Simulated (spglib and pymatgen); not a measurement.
**Zr$_{4}$CuP: one structure**

An unreduced description of a crystal follows.

```xyz
12
Lattice="7.9842 -2.8036 -0.2634 4.3161 -2.3777 -4.2381 5.7428 5.6014 2.7059" Properties=species:S:1:pos:R:3 pbc="T T T"
Cu     6.6110    -0.7423    -0.0879
Cu     4.7770    -0.5294    -2.0753
P     11.6405     0.8695    -0.8540
P      5.4903     3.4602     1.3967
Zr     8.9420     0.8568    -0.2164
Zr     7.5236    -0.4891    -2.7544
Zr     8.1804    -3.1603    -3.6468
Zr     8.1888     3.4730     0.7591
Zr    10.6827    -1.4320    -2.0682
Zr     0.7053     0.1603    -0.0950
Zr     5.7178     1.8355    -0.8387
Zr    11.4130     2.4942     1.3814
```

**Question.** Determine the space group and list the independent atoms.

**Answer.** Tetragonal, point group 4/mmm, Pearson symbol tP12; the primitive cell holds 12 atoms. Sites, in one of the equivalent choices of origin:

Space group P4/mcc (No. 124); a = 6.4995 Å, b = 6.4995 Å, c = 5.4253 Å, α = 90.00°, β = 90.00°, γ = 90.00°

```tsv
atom	site	symmetry	x	y	z
Zr	8m	m..	0.1610	0.3465	0.0000
Cu	2a	422	0.0000	0.0000	0.2500
P	2c	422	0.5000	0.5000	0.2500
```

The structure is the DFT-relaxed one (GGA, GGA+U or r2SCAN) of Materials Project entry mp-581733. By spglib and pymatgen, symprec 0.01 Å.
